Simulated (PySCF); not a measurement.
Gas-phase reaction: GaCl₃ + 2 H ⇌ GaHCl₂ + HCl

Energies from PySCF, thermal terms from the rigid-rotor harmonic-oscillator model, ideal gas at 1 bar. † marks an energy on the PBE0/def2-TZVP geometry and frequencies. MP2 and CCSD(T) freeze the core. Open shells (unrestricted): H (multiplicity 2); the rest are closed-shell singlets. B3LYP is the form with VWN-RPA correlation. Ga: all electrons, no relativistic terms. GaHCl₂: computed as isolated molecules; such fragments, hydroxides, amides, oligomers or adducts are transient or little studied in the gas. MP2 isn't extrapolated to the basis-set limit. CCSD(T) isn't extrapolated to the basis-set limit.

```tsv
level	ΔH°(298 K), kJ
B3LYP/def2-TZVP†	___
CCSD(T)/def2-SVP†	-321
M06-2X/def2-TZVP†	-326
MP2/def2-SVP†	-292
PBE0/def2-SVP†	___
LDA/def2-TZVP†	___
ωB97X-V/def2-TZVP†	-340
```

Task: What belongs in the gaps?

Result: 
- B3LYP/def2-TZVP†, ΔH°(298 K), kJ: -356
- PBE0/def2-SVP†, ΔH°(298 K), kJ: -322
- LDA/def2-TZVP†, ΔH°(298 K), kJ: -371
